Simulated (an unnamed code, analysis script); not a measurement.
Records of electronic-structure calculations. Some values are withheld and marked by numbers in brackets.

Energy of spin spirals in GdPd3. It takes space group Pm-3m (No. 221, cubic). Conventional cell: a = 4.080 Å, b = 4.080 Å, c = 4.080 Å, α = 90.00°, β = 90.00°, γ = 90.00°. Nearest to Gd lie 12 Pd at 2.88 Å. Nearest to Pd lie 4 Gd at 2.88 Å and 8 Pd at 2.88 Å. Farther neighbours are not listed. The calculation used PBE, PAW set soft_2; spin spirals by the generalised Bloch theorem, no spin–orbit coupling (and 2 further levels or steps) in the unnamed code and analysis script 1, with cutoff 420 eV, 12×12×12 k-mesh, Fermi-Dirac occupations, smearing width 0.05 eV, cone angle 90 °, wavevectors 10, starting moments 6.93 0 0 0 μB in one of its runs. The lowest point of the path is [1]. The highest point is 0 meV a magnetic atom. The database entry behind the starting cell differs from later determinations by our own check (about 0.3 % short)

**Question.** What are the withheld values?

[1] lowest point of the path (GdPd3): q = (0.5, 0.5, 0.5), -4.05 meV a magnetic atom from q = 0. The state at q = (0.5, 0.5, 0.5) lies 4.05 meV a magnetic atom below the ferromagnetic start, so that start is not the lowest state; a flat spiral with q made of halves, on one magnetic atom a cell, is a collinear order of a doubled cell.

Measured cost of this study's runs, whether or not they are used above (unnamed code, GdPd3, 4 atoms, cutoff 420 eV), on shared hosts:

| run | level | k-mesh | hardware | runs | wall time |
| --- | --- | --- | --- | --- | --- |
| SCF | PBE, spin-polarised | 8×8×8 | 1 thread of Arm Neoverse V1 | 1 | 23 s |
| SCF, from a saved state | PBE, spin-polarised | 10×10×10 | 4 threads of Arm Neoverse V1 | 1 | 6.6 s |
| SCF, from a saved state | PBE, spin spiral | 12×12×12 | 1 thread of Arm Neoverse V1 | 10 | 2.2 to 19 min each |

Each time is that of one step. Some steps read the files of earlier runs, which need not all be listed here.

[Hosts, paths, dates, database ids (printed as entryN), source tags and the programs' standing remarks are cut or masked in the printed files.]
